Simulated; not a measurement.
**A self-consistent single point of LiAg3 (P1, 4 atoms in the cell) with the unnamed code**

Method of the run: PBEsol, PAW files made with PBE (plane waves; the unnamed code).

Input:

Input for the unnamed code:
```yaml
# LiAg3
crystal:
  lattice:
    - [-2.021920, 2.021920, 4.050305]
    - [2.021920, -2.021920, 4.050305]
    - [2.021920, 2.021920, -4.050305]
  atoms:
    - { symbol: Li, position_ang: [-0.030375, -0.010172, 0.069013] }
    - { symbol: Ag, position_ang: [0.031004, 2.032179, 2.002803] }
    - { symbol: Ag, position_ang: [2.070315, -0.018988, 2.005602] }
    - { symbol: Ag, position_ang: [-0.049025, 0.018903, 4.023188] }
kpoints:
  mp_grid: { grid: [5, 5, 6] }
hamiltonian:
  xc: pbesol
  pseudopotentials: { paw: { folder: ./paw }, kind: paw }
scf:
  occupations: { method: gaussian, width: 0.02 Ry }
output:
  forces: true
  eigenvalues: true
  stress: true
```

Output, abridged:

```
WARN basis.ecutwfc = 420 eV, the default
WARN dft: RAYON_NUM_THREADS=1 ignored (pool sized by the plan → 1); use --threads N
Pseudopotentials: kind: paw
Pseudopotential: Li, paw, valence charge 3
Pseudopotential: Ag, paw, valence charge 19
Crystal: 4 atoms, lattice volume = 66.233 Å³
Basis set: ecut = 420 eV, 1313 PW (Γ), exchange–correlation on 72×72×72 points (8 copies of the dense FFT grid, shifted against one another)
Bands: 36, of which v1, the nominal top of the filled ones, is band 30 counted from 1 (29 counted from 0)
Symmetry: 1 space group operations
Space group: P1 (ITA 1), of the structure as read, at distance tolerance 4.0e-5 Å
k-points: 76 of 150 (time reversal used)
PAW frozen core: Ag, regenerated for the run's functional, and the local potential with it
Initial density: superposition of atomic densities (chi_scale 0.1, normalization cell, long waves kept (reshape's long-wave potential 0.00 eV rms))
Initial wavefunctions: pseudopotential atomic-orbital guess
Eigensolver: davidson
Functional: x = pbesol(κ = 0.804, μ = 0.12345679012345678), c = pbesol(β = 0.046)
SCF iter   1: F=—  HF=-22772.062014 eV  |F-HF|=—  |Δ(HF+E_count)|=         —  Δρ=8.64e-2  dr2=6.37e0  ethr=3.10e-3  ⟨swp⟩=4.5  Hψ=8663  notcnv=0
all-band conjugate gradients solve this SCF's bands
preconditioner: auto → Kerker (q_TF=auto, 2.684 Å⁻¹)
SCF iter   2: F=—  HF=-22770.657298 eV  |F-HF|=—  |Δ(HF+E_count)|=    1.40e0  Δρ=2.71e-2  dr2=6.63e-1  ethr=3.10e-3  ⟨swp⟩=2.1  Hψ=5003  notcnv=0  defer=69
SCF iter   3: F=—  HF=-22770.476812 eV  |F-HF|=—  |Δ(HF+E_count)|=   1.80e-1  Δρ=1.30e-2  dr2=1.69e-1  ethr=1.11e-3  ⟨swp⟩=1.0  Hψ=3032  notcnv=0  defer=67
SCF iter   4: F=—  HF=-22770.426964 eV  |F-HF|=—  |Δ(HF+E_count)|=   4.98e-2  Δρ=4.00e-3  dr2=1.52e-2  ethr=2.81e-4  ⟨swp⟩=1.8  Hψ=3587  notcnv=0  defer=67
SCF iter   5: F=—  HF=-22770.422827 eV  |F-HF|=—  |Δ(HF+E_count)|=   4.14e-3  Δρ=1.82e-3  dr2=2.79e-3  ethr=2.53e-5  ⟨swp⟩=2.3  Hψ=4774  notcnv=0  defer=77
SCF iter   6: F=—  HF=-22770.422291 eV  |F-HF|=—  |Δ(HF+E_count)|=   5.36e-4  Δρ=9.65e-4  dr2=6.51e-4  ethr=4.65e-6  ⟨swp⟩=2.1  Hψ=4176  notcnv=0  defer=77
SCF iter   7: F=—  HF=-22770.422155 eV  |F-HF|=—  |Δ(HF+E_count)|=   1.36e-4  Δρ=1.34e-4  dr2=1.13e-5  ethr=1.08e-6  ⟨swp⟩=2.1  Hψ=4197  notcnv=0  defer=77
SCF iter   8: F=—  HF=-22770.422158 eV  |F-HF|=—  |Δ(HF+E_count)|=   3.44e-6  Δρ=3.78e-5  dr2=1.31e-6  ethr=1.89e-8  ⟨swp⟩=2.1  Hψ=4097  notcnv=0  defer=79
SCF iter   9: F=-22770.422158 eV  HF=-22770.422158 eV  |F-HF|=3.18e-8  |Δ(HF+E_count)|=   1.45e-7  Δρ=9.85e-6  dr2=7.27e-8  ethr=1.67e-10  ⟨swp⟩=7.8  Hψ=11510  notcnv=0
SCF 1 converged in 9 iterations: F = -22770.422158 eV  dr2 = 7.27e-8
SCF converged after 9 iterations
Free energy (F): -22770.422158 eV
Harris-Foulkes:  -22770.422158 eV  (|F-HF|=3.18e-8)
Internal energy: -22770.375991 eV  (E = F + TS)
E sigma→0 (E₀):  -22770.399075 eV
Entropy (-TS):   -0.046167 eV (-11.542 meV/atom)
Fermi energy:    13.601337 eV
--- Per-component energies (eV) ---
  E_band       = -970.269520
  E_kinetic    = 1418.945083
  E_local      = -7619.374089  (includes V_loc(G=0)·N_el)
  E_nonlocal   = 83.522587
  E_hartree    = 3638.242693
  E_xc         = -482.783644
  E_vxc        = -613.820469  (∫ρ·V_xc dr)
  E_paw        = -11685.818134  (= ΣΔE_a)
  E_vpaw       = -1516.053156  (= ΣTr[D̂ρ^β])
  E_aug_tail   = 0.001327  (compensation charges beyond the density's cutoff)
  E_ewald      = -8124.080033
  E_core_change = 0.968220  (= ΣΔE_core)
  E_smearing   = -0.046167  (= −TS)
  E_closure    = -0.000000  (closes the sum)
  Σ components = -22770.422158   (vs F -22770.422158, Δ=0.00e0)
--- Forces (eV/Å), atoms counted from 1 ---
  atom   1  Li     0.06499714     0.04089068    -0.19618077
  atom   2  Ag    -0.06874598    -0.10148099     0.09921282
  atom   3  Ag    -0.26791255     0.15563951     0.05326159
  atom   4  Ag     0.27167052    -0.09503650     0.04364869
  max |Σ_I F_I| component: 5.77e-5 eV/Å
--- Stress (GPa, compression-positive) ---
       -2.068791      -0.161192       0.002369
       -0.161192      -2.274577       0.096424
        0.002369       0.096424      -2.438292
  P = ⅓ Tr σ = -2.2606 GPa (-22.606 kbar)
  The stress holds the Pulay correction. Without it, at fixed plane waves, as pw.x and ABINIT print it: P = -2.3136 GPa
--- Band table (eV; the first three rows and the last of 76) ---
  k-point 0: bands = ["-78.3654", "-78.3463", "-78.3416", "-41.9123", "-41.8756", "-41.8752", "-41.8628", "-41.8553", "-41.8339", "-41.7819", "-41.7781", "-41.7767", "-31.6358", "6.4508", "7.7087", "7.7148", "7.8488", "8.4884", "8.5005", "8.6164", [...]
  k-point 1: bands = ["-78.3634", "-78.3466", "-78.3433", "-41.9118", "-41.8764", "-41.8725", "-41.8579", "-41.8515", "-41.8215", "-41.8011", "-41.7847", "-41.7759", "-31.6356", "6.9400", "7.8791", "7.9784", "8.1134", "8.3087", "8.5389", "8.6553", [...]
  k-point 2: bands = ["-78.3592", "-78.3476", "-78.3465", "-41.9160", "-41.8938", "-41.8682", "-41.8579", "-41.8419", "-41.8070", "-41.8022", "-41.7934", "-41.7752", "-31.6353", "7.6247", "8.0887", "8.0948", "8.4196", "8.4449", "8.6419", "8.7594", [...]
  k-point 75: bands = ["-78.3598", "-78.3472", "-78.3462", "-41.9130", "-41.8888", "-41.8719", "-41.8536", "-41.8352", "-41.8162", "-41.8062", "-41.7899", "-41.7803", "-31.6353", "7.6507", "8.0374", "8.1924", "8.2795", "8.4210", "8.6247", "8.8678", [...]
```

The run converged in 9 iterations.

The starting cell comes from a database of computed structures (which also holds hypothetical and non-ambient phases and stackings), without a prior relaxation at this level. Its atoms were displaced at random from the sites of space group no. 139. The unnamed code's pressure includes its estimate of the finite-basis (Pulay) stress.
